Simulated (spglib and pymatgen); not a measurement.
# BaIn2 in Imma

Space group Imma (No. 74); a = 5.294 Å, b = 8.632 Å, c = 8.633 Å, α = β = γ = 90.00°

```tsv
atom	site	symmetry	x	y	z
Ba	4e	mm2	0.0000	0.2500	0.4517
In	8h	m..	0.0000	0.5685	0.1605
```

In the conventional cell, repeated periodically, the Ba atom at (0.0000, 0.2500, 0.4517) of the first cell is removed; no atom relaxes.

Problem. What space group results, and how do the sites split?

Solution. Orthorhombic, point group mm2 (order 4, from 8), Pearson symbol oP11. Sites in one of the equivalent settings:

Space group Pmm2 (No. 25); a = 5.2940 Å, b = 8.6323 Å, c = 8.6327 Å, α = β = γ = 90.00°

| atom | site | symmetry | x | y | z |
|---|---|---|---|---|---|
| Ba | 1b | mm2 | 0.0000 | 0.5000 | 0.5483 |
| In | 2h | m.. | 0.5000 | 0.1815 | 0.6605 |
| In | 2h | m.. | 0.5000 | 0.3184 | 0.3395 |
| In | 2g | m.. | 0.0000 | 0.3184 | 0.1605 |
| In | 2g | m.. | 0.0000 | 0.1815 | 0.8395 |
| Ba | 1d | mm2 | 0.5000 | 0.5000 | 0.9517 |
| Ba | 1c | mm2 | 0.5000 | 0.0000 | 0.0483 |

Coordinates from mp-22141 of the Materials Project (computed, not measured). Worked out with spglib and pymatgen to 0.01 Å.
